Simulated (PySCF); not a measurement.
Gas-phase reaction: 2 Cs + 2 HF ⇌ Cs2F2 + H2

Energies from PySCF, thermal terms from the rigid-rotor harmonic-oscillator model, ideal gas at 1 bar. Table values come from the NASA 1993 polynomials. S°(298 K) at PBE0/def2-TZVP differs from the NASA 1993 table for Cs2F2 (+5 J/mol/K); whether the harmonic model or the table's entry is off was not settled. † marks an energy on the PBE0/def2-TZVP geometry and frequencies; other levels use their own. MP2 and CCSD(T) freeze the core. Open shells (unrestricted): Cs (multiplicity 2); the rest are closed-shell singlets. B3LYP is the form with VWN-RPA correlation. Cs: scalar-relativistic def2 core potential, no spin-orbit coupling. MP2 isn't extrapolated to the basis-set limit; its ΔH°(298 K) is -406.4 kJ in def2-SVP and -429.6 kJ in def2-TZVPP. CCSD(T) isn't extrapolated to the basis-set limit; its ΔH°(298 K) is -399.4 kJ in def2-SVP and -424.4 kJ in def2-TZVPP. The harmonic model lacks anharmonicity and excited electronic states, which grow with temperature; levels with a mode under 35 cm⁻¹ are left out. Soft modes under 120 cm⁻¹ make the harmonic entropy rough for Cs2F2. The table's entry may be an old estimate for Cs2F2 (not checked at source).

```json
[
 {"level": "table", "ΔH°(298 K), kJ": "-498.0", "minus table": "-", "ΔG°(1400 K), kJ": "-207.6"},
 {"level": "B3LYP/def2-TZVP†", "ΔH°(298 K), kJ": "-468.5", "minus table": "29.5", "ΔG°(1400 K), kJ": "-185.2"},
 {"level": "BLYP/def2-TZVP†", "ΔH°(298 K), kJ": "-474.0", "minus table": "24.0", "ΔG°(1400 K), kJ": "-190.7"},
 {"level": "CCSD(T)/def2-TZVPP†", "ΔH°(298 K), kJ": "-424.4", "minus table": "73.6", "ΔG°(1400 K), kJ": "-141.1"},
 {"level": "MP2/def2-SVP†", "ΔH°(298 K), kJ": "-406.4", "minus table": "91.6", "ΔG°(1400 K), kJ": "-123.1"},
 {"level": "MP2/def2-TZVPP†", "ΔH°(298 K), kJ": "-429.6", "minus table": "68.4", "ΔG°(1400 K), kJ": "-146.3"},
 {"level": "PBE/def2-SVP", "ΔH°(298 K), kJ": "-471.1", "minus table": "26.9", "ΔG°(1400 K), kJ": "-186.3"},
 {"level": "LDA/def2-TZVP†", "ΔH°(298 K), kJ": "-485.6", "minus table": "12.4", "ΔG°(1400 K), kJ": "-202.3"},
 {"level": "ωB97M-V/def2-TZVP†", "ΔH°(298 K), kJ": "-496.0", "minus table": "2.0", "ΔG°(1400 K), kJ": "-212.7"}
]
```
